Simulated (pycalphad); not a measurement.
Effect of Ta content in Ti-Ta

Computed with pycalphad from the COST 507 light-alloy database (1999), at 1 atm. These are 1990s assessments: newer ones move some temperatures and phases. Phase fractions are per mole of atoms. Kinetics are ignored, which matters at the lower temperatures.

| alloy | liquidus (°C) | first solid | solidus (°C) | phases at 402 °C |
|---|---|---|---|---|
| Ti-3.39Ta (at.%) | 1711 | BCC_A2 | 1695 | HCP_A3 0.98, BCC_A2 0.02 |
| Ti-5.08Ta (at.%) | [?] | BCC_A2 | [?] | [?] |
| Ti-6.78Ta (at.%) | 1752 | BCC_A2 | 1721 | HCP_A3 0.94, BCC_A2 0.06 |
| Ti-10.17Ta (at.%) | 1791 | BCC_A2 | 1747 | HCP_A3 0.90, BCC_A2 0.10 |
| Ti-20.34Ta (at.%) | 1904 | BCC_A2 | 1821 | HCP_A3 0.77, BCC_A2 0.23 |
| Ti-27.12Ta (at.%) | 1978 | BCC_A2 | 1870 | HCP_A3 0.69, BCC_A2 0.31 |

Q: Fill in the missing entries.

A: 
- Ti-5.08Ta (at.%), liquidus (°C): 1732
- Ti-5.08Ta (at.%), solidus (°C): 1708
- Ti-5.08Ta (at.%), phases at 402 °C: HCP_A3 0.96, BCC_A2 0.04

BCC_A2 is bcc; HCP_A3 is hcp.
